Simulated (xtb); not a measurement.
C2H4F2Si, SMILES F/C=C\[SiH2]F. All values are semi-empirical tight-binding results from xtb (GFN2-xTB unless named), good for trends rather than for accurate numbers. The structure is a stationary point at GFN2-xTB. The structure was generated by enumeration; whether it is a known compound was not checked. One conformer was computed; it need not be the lowest.

**Question.** Estimate the properties. (An estimate is asked for; the answer gives what the named calculation found.)

**Answer.** 
The point group as xtb finds it is Cs and the orbital gap comes out as 4.61 eV. The dipole moment is 1.16 D and the zero-point energy is 32.9 kcal/mol. The G − E(el) at 298.15 K (modified RRHO) is 13.7 kcal/mol and the static polarisability (D4 model) is 56.6 bohr³. The solvation energy, GFN2-xTB/ALPB(water) is -0.4 kcal/mol. The solvation energy, GFN2-xTB/ALPB(ch2cl2) is -2.2 kcal/mol.
